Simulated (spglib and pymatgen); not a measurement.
Simulated powder pattern, Cu Kα1, λ = 1.54056 Å (kinematic, ideal powder, no thermal factors, no anomalous dispersion; the 14 strongest lines at most, above 1 %, up to 2θ = 90°):

```
2θ (°)  I/Imax (%)
------  ----------
20.92           53
29.75           40
29.87           89
34.04           56
36.75           41
39.11           76
40.38           27
42.58           57
42.66          100
45.91           59
49.98           54
52.87           28
70.07           24
77.99           52
```

Problem. Pick the candidate that matches the pattern.
A. Mg2B2AsIr5, P4/mbm (No. 127), a = b = 9.4884 Å, c = 2.9891 Å, α = β = γ = 90.00°
B. Mg2GeB2Ir5, P4/mbm (No. 127), a = b = 9.4175 Å, c = 2.9242 Å, α = β = γ = 90.00°
C. Mg2TiB2Ir5, P4/mbm (No. 127), a = b = 9.5369 Å, c = 2.9572 Å, α = β = γ = 90.00°
D. Mg2CoB2Ir5, P4/mbm (No. 127), a = b = 9.4469 Å, c = 2.8966 Å, α = β = γ = 90.00°

Solution. A, Mg2B2AsIr5, P4/mbm (No. 127), a = b = 9.4884 Å, c = 2.9891 Å, α = β = γ = 90.00°

Other candidates: Mg2GeB2Ir5, DFT-relaxed, Materials Project mp-1106175; Mg2TiB2Ir5, DFT-relaxed, Materials Project mp-1188988; Mg2CoB2Ir5, DFT-relaxed, Materials Project mp-1106047.

The structure is the DFT-relaxed one (GGA, GGA+U or r2SCAN) of Materials Project entry mp-1105793. Worked out with spglib and pymatgen to 0.01 Å.
